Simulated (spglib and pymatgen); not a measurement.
**Mg(P$_{2}$Rh$_{3}$)$_{2}$: one structure**

```cif
data_MgP4Rh6
_chemical_formula_sum 'Mg1 P4 Rh6'
_space_group_name_H-M_alt 'P-6m2'
_space_group_IT_number 187
_space_group_name_Hall 'P -6 2'
_cell_length_a 7.11157
_cell_length_b 7.11157
_cell_length_c 3.54038
_cell_angle_alpha 90.000
_cell_angle_beta 90.000
_cell_angle_gamma 120.000
loop_
_atom_site_label
_atom_site_type_symbol
_atom_site_symmetry_multiplicity
_atom_site_Wyckoff_symbol
_atom_site_fract_x
_atom_site_fract_y
_atom_site_fract_z
_atom_site_occupancy
Mg1 Mg 1 a 0.00000 0.00000 0.00000 1
P1 P 3 k 0.37554 0.18777 0.50000 1
P2 P 1 c 0.33333 0.66667 0.00000 1
Rh1 Rh 3 k 0.19129 0.38258 0.50000 1
Rh2 Rh 3 j 0.53430 0.06860 0.00000 1
```

Task: List the strongest reflections for Ag Kα radiation (λ = 0.560885 Å).

Result: Simulated powder pattern, Ag Kα, λ = 0.560885 Å (kinematic, ideal powder, no thermal factors, no anomalous dispersion; the 30 strongest lines at most, above 1 %, up to 2θ = 30°):

```
2θ (°)  I/Imax (%)         hkl
------  ----------  ----------
5.22            23  (1 0 -1 0)
9.05           8.0  (1 1 -2 0)
10.45           13  (2 0 -2 0)
10.48           28  (1 0 -1 1)
12.84          5.1  (1 1 -2 1)
13.84           20  (2 1 -3 0)
13.86          100  (2 0 -2 1)
15.70           27  (3 0 -3 0)
16.58           46  (2 1 -3 1)
18.15           25  (2 2 -4 0)
18.17          2.7  (3 0 -3 1)
18.23           19      (0002)
18.98          1.8  (1 0 -1 2)
20.39          1.8  (1 1 -2 2)
21.01          2.7  (3 1 -4 1)
21.06          3.8  (2 0 -2 2)
22.90          6.8  (3 2 -5 0)
22.91          9.7  (4 0 -4 1)
22.96          9.0  (2 1 -3 2)
24.09          4.6  (4 1 -5 0)
24.15           15  (3 0 -3 2)
24.68           19  (3 2 -5 1)
25.84           17  (2 2 -4 2)
26.32          4.1  (5 0 -5 0)
27.37          2.5  (3 3 -6 0)
27.90           18  (5 0 -5 1)
29.37          1.7  (5 1 -6 0)
29.39          2.0  (4 2 -6 1)
29.42          6.2  (3 2 -5 2)
29.49           10  (2 0 -2 3)
```

Structure: Materials Project mp-10440, relaxed with DFT. (spglib and pymatgen; tolerance 0.01 Å.)
